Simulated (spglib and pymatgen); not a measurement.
Simulated powder pattern, Fe Kα, λ = 1.93735 Å (kinematic, ideal powder, no thermal factors, no anomalous dispersion; the 14 strongest lines at most, above 1 %, up to 2θ = 90°):

```tsv
2θ (°)	I/Imax (%)
35.42	48
35.59	100
35.65	100
35.78	49
43.84	33
44.19	17
51.23	75
51.30	41
63.74	18
63.88	20
64.13	19
64.23	26
75.37	19
75.49	20
```

### Question
Which structure gives this pattern?
A. K2RbPdF5, P4/mbm (No. 127), a = b = 7.3530 Å, c = 6.3587 Å, α = β = γ = 90.00°
B. KRb2ScF6, P2₁/c (No. 14), a = 6.3073 Å, b = 6.3691 Å, c = 10.9402 Å, α = γ = 90.00°, β = 125.09°
C. KRb2InF6, P2₁/c (No. 14), a = 6.5551 Å, b = 6.5513 Å, c = 11.3574 Å, α = γ = 90.00°, β = 125.20°
D. KRb2YF6, P2₁/c (No. 14), a = 6.5814 Å, b = 6.7506 Å, c = 11.4232 Å, α = γ = 90.00°, β = 124.91°

### Answer
B, KRb2ScF6, P2₁/c (No. 14), a = 6.3073 Å, b = 6.3691 Å, c = 10.9402 Å, α = γ = 90.00°, β = 125.09°

Other candidates: KRb2YF6, DFT-relaxed, Materials Project mp-7012; KRb2InF6, DFT-relaxed, Materials Project mp-1211320; K2RbPdF5, DFT-relaxed, Materials Project mp-14334.

Structure: Materials Project mp-6500, relaxed with DFT. By spglib and pymatgen, symprec 0.01 Å.
